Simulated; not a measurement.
Worked example: self-consistent single point of Mo (Im-3m, 1 atom in the cell) in the unnamed code.

Level of theory: LDA (PW92), PAW files made with PBE (plane waves; the unnamed code).

```xyz
1
Lattice="-1.5578 1.5578 1.5578 1.5578 -1.5578 1.5578 1.5578 1.5578 -1.5578" Properties=species:S:1:pos:R:3 pbc="T T T"
Mo     0.0000     0.0000     0.0000
```

Reference input (self-consistent single point, DFT, PBE, plane waves, PAW files): kpoints.mp_grid.grid = 10 10 10; hamiltonian.xc = pbe; hamiltonian.pseudopotentials = {kind: paw} (an earlier, softer set of the program's PAW files); scf.occupations.method = gaussian; scf.occupations.width = 0.0037 Ry. This run's input differs from it in these lines:

Input for the unnamed code:
```diff
@@ -10,3 +10,3 @@
 hamiltonian:
-  xc: pbe
+  xc: lda
   pseudopotentials: { paw: { folder: ./paw }, kind: paw }
```

Log, with long lists cut:

```
SCF iter   1: F=—  HF=-4843.570453 eV  |F-HF|=—  |Δ(HF+E_count)|=         —  Δρ=1.11e-1  dr2=1.81e0  ethr=3.10e-3  ⟨swp⟩=5.1  Hψ=2947  notcnv=0
all-band conjugate gradients solve this SCF's bands
preconditioner: auto → none
SCF iter   2: F=—  HF=-4842.890011 eV  |F-HF|=—  |Δ(HF+E_count)|=   6.80e-1  Δρ=3.24e-2  dr2=4.93e-2  ethr=3.10e-3  ⟨swp⟩=2.1  Hψ=1353  notcnv=0  defer=7
SCF iter   3: F=—  HF=-4842.877360 eV  |F-HF|=—  |Δ(HF+E_count)|=   1.27e-2  Δρ=1.39e-2  dr2=9.25e-3  ethr=3.52e-4  ⟨swp⟩=2.0  Hψ=694  notcnv=0  defer=7
SCF iter   4: F=—  HF=-4842.874800 eV  |F-HF|=—  |Δ(HF+E_count)|=   2.56e-3  Δρ=3.00e-4  dr2=3.44e-6  ethr=6.61e-5  ⟨swp⟩=1.2  Hψ=548  notcnv=0  defer=7
SCF iter   5: F=—  HF=-4842.874835 eV  |F-HF|=—  |Δ(HF+E_count)|=   3.45e-5  Δρ=1.34e-4  dr2=5.56e-7  ethr=7.14e-10  ⟨swp⟩=7.3  Hψ=2888  notcnv=0
SCF iter   6: F=—  HF=-4842.874835 eV  |F-HF|=—  |Δ(HF+E_count)|=   1.25e-7  Δρ=5.34e-5  dr2=1.10e-7  ethr=7.14e-10  ⟨swp⟩=5.0  Hψ=2472  notcnv=0
SCF iter   7: F=-4842.874834 eV  HF=-4842.874834 eV  |F-HF|=2.79e-9  |Δ(HF+E_count)|=   4.96e-8  Δρ=1.02e-5  dr2=4.30e-9  ethr=7.14e-10  ⟨swp⟩=3.3  Hψ=1380  notcnv=0
SCF 1 converged in 7 iterations: F = -4842.874834 eV  dr2 = 4.30e-9
Free energy (F): -4842.874834 eV
Internal energy: -4842.873583 eV  (E = F + TS)
E sigma→0 (E₀):  -4842.874209 eV
Entropy (-TS):   -0.001252 eV (-1.252 meV/atom)
Fermi energy:    21.741969 eV
--- Forces (eV/Å), atoms counted from 1 ---
  atom   1  Mo    -0.00000000    -0.00000000     0.00000000
--- Stress (GPa, compression-positive) ---
       -1.784449      -0.000000       0.000000
        0.000000      -1.784449       0.000000
        0.000000       0.000000      -1.784449
  P = ⅓ Tr σ = -1.7844 GPa (-17.844 kbar)
  The stress holds the Pulay correction. Without it, at fixed plane waves, as pw.x and ABINIT print it: P = -1.7885 GPa
```

The run converged in 7 iterations. Against the reference run the pressure goes from 11.57 to -1.78 GPa.

The starting cell comes from a database of computed structures (which also holds hypothetical and non-ambient phases and stackings), without a prior relaxation at this level. Its lattice was rescaled by a random factor within 2.5 % of one. Spin polarisation is off. The unnamed code's pressure includes its estimate of the finite-basis (Pulay) stress.
